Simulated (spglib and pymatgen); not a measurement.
**SmAlCu: a form to analyse**

A powder of SmAlCu is hexagonal.

Simulated powder pattern, Cu Kα1, λ = 1.54056 Å (kinematic, ideal powder, no thermal factors, no anomalous dispersion; the 18 strongest lines at most, above 1 %, up to 2θ = 90°):

```csv
2θ (°),I/Imax (%)
14.33,12
21.94,24
24.95,33
28.89,32
33.46,95
36.57,100
38.54,31
43.95,18
44.73,24
44.78,18
53.45,23
54.13,11
58.46,34
60.49,16
64.51,11
70.34,18
72.18,19
77.06,11
```

**Question.** What lattice and cell parameters give these lines?

**Answer.** Centring P, a = 7.1314 Å, b = 7.1314 Å, c = 4.0487 Å, α = 90.00°, β = 90.00°, γ = 120.00°. Lines: 14.33° (1 0 -1 0), 21.94° (0001), 24.95° (1 1 -2 0), 28.89° (2 0 -2 0), 33.46° (1 1 -2 1), 36.57° (2 0 -2 1), 38.54° (2 1 -3 0), 43.95° (3 0 -3 0), 44.73° (0002), 44.78° (2 1 -3 1), 53.45° (3 1 -4 0), 54.13° (2 0 -2 2), 58.46° (3 1 -4 1), 60.49° (2 1 -3 2), 64.51° (3 0 -3 2), 70.34° (3 2 -5 1), 72.18° (3 1 -4 2), 77.06° (2 0 -2 3). The structure behind the pattern has space group P-62m (No. 189); the lines alone need not fix it.

Coordinates from mp-979972 of the Materials Project (computed, not measured). Worked out with spglib and pymatgen to 0.01 Å.
